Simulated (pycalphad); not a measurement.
**Effect of Mn content in Fe-Mn**

CALPHAD calculation (pycalphad, COST 507 light-alloy database (1999)), 1 atm. The data set is of 1999 and partly superseded. Amounts are mole fractions of atoms. Kinetics are ignored, which matters at the lower temperatures.

```json
[
 {"alloy": "Fe-2.11Mn (at.%)", "liquidus (°C)": "1527", "first solid": "bcc", "solidus (°C)": "1524", "phases at 697 °C": "bcc 1.00"},
 {"alloy": "Fe-6.33Mn (at.%)", "liquidus (°C)": "1506", "first solid": "bcc", "solidus (°C)": "1497", "phases at 697 °C": "fcc 0.79, bcc 0.21"},
 {"alloy": "Fe-8.44Mn (at.%)", "liquidus (°C)": "___", "first solid": "bcc", "solidus (°C)": "___", "phases at 697 °C": "fcc 1.00"},
 {"alloy": "Fe-25.32Mn (at.%)", "liquidus (°C)": "1422", "first solid": "fcc", "solidus (°C)": "1401", "phases at 697 °C": "fcc 1.00"},
 {"alloy": "Fe-33.76Mn (at.%)", "liquidus (°C)": "1388", "first solid": "fcc", "solidus (°C)": "1365", "phases at 697 °C": "fcc 1.00"}
]
```

### Question
Complete the blanks.

### Answer

- Fe-8.44Mn (at.%), liquidus (°C): 1496
- Fe-8.44Mn (at.%), solidus (°C): 1483
